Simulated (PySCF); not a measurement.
All values below come from PBE-D3(BJ)/def2-TZVP // PBE-D3(BJ)/def2-SVP in PySCF 2.14.0. All species are isolated molecules in the gas phase. One relaxed conformer stands for a flexible species; it need not be the lowest. 

Reference species: [Sc(N(CH3)2)(Br)2] (neutral, multiplicity 1).

```
Item                                       Value
----------------------------------------  ------
coordination number                            5
charge on the central atom (meta-Löwdin)  1.09 e
charge on the central atom (Mulliken)     0.95 e
```

Changed species: [Sc(N(CH3)2)3] (0 of 3 N(CH3)2 replaced by Br; the reference has 2 of 3 N(CH3)2 replaced by Br).

Question: Predict the effect on the coordination number, charge on the central atom (meta-Löwdin) and charge on the central atom (Mulliken).

Answer: the coordination number rises by 4, to 9; the charge on the central atom (meta-Löwdin) drops by 0.06 e, to 1.03 e; the charge on the central atom (Mulliken) falls by 0.04 e, to 0.91 e.
